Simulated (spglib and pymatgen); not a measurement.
## Nd2CdCu2 structure problem

Space group Cmmm (No. 65); a = 4.2568 Å, b = 14.4736 Å, c = 3.7256 Å, α = β = γ = 90.00°

```tsv
atom	site	symmetry	x	y	z
Nd	4i	m2m	0.0000	0.3666	0.0000
Cd	2d	mmm	0.5000	0.5000	0.5000
Cu	4j	m2m	0.5000	0.2966	0.5000
```

Task: List the strongest reflections for Cu Kα radiation (λ = 1.54184 Å).

Result: Simulated powder pattern, Cu Kα, λ = 1.54184 Å (kinematic, ideal powder, no thermal factors, no anomalous dispersion; the 30 strongest lines at most, above 1 %, up to 2θ = 90°):

| 2θ (°) | d (Å) | I/Imax (%) | hkl |
|---|---|---|---|
| 24.60 | 3.618 | 5.1 | (040) |
| 27.95 | 3.192 | 35 | (130) |
| 32.53 | 2.752 | 100 | (111) |
| 34.56 | 2.596 | 71 | (041) |
| 37.09 | 2.424 | 29 | (131) |
| 37.28 | 2.412 | 7.6 | (060) |
| 37.58 | 2.394 | 44 | (150) |
| 42.47 | 2.128 | 29 | (200) |
| 45.02 | 2.014 | 3.9 | (151) |
| 48.89 | 1.863 | 19 | (002) |
| 48.98 | 1.860 | 9.5 | (170) |
| 50.44 | 1.809 | 4.7 | (080) |
| 55.20 | 1.664 | 12 | (171) |
| 55.86 | 1.646 | 35 | (241) |
| 56.55 | 1.627 | 5.0 | (081) |
| 57.26 | 1.609 | 9.5 | (132) |
| 57.77 | 1.596 | 4.1 | (260) |
| 63.26 | 1.470 | 18 | (152) |
| 66.73 | 1.402 | 14 | (202) |
| 67.10 | 1.395 | 7.0 | (191) |
| 69.70 | 1.349 | 6.6 | (0 10 1) |
| 71.44 | 1.320 | 9.7 | (311) |
| 71.71 | 1.316 | 5.9 | (172) |
| 73.21 | 1.293 | 4.5 | (281) |
| 74.47 | 1.274 | 5.5 | (350) |
| 75.65 | 1.257 | 5.8 | (1 11 0) |
| 80.91 | 1.188 | 6.9 | (113) |
| 82.04 | 1.175 | 5.7 | (043) |
| 85.15 | 1.139 | 7.7 | (2 10 1) |
| 88.17 | 1.108 | 4.1 | (282) |

The structure is the DFT-relaxed one (GGA, GGA+U or r2SCAN) of Materials Project entry mp-1069287. Worked out with spglib and pymatgen to 0.01 Å.
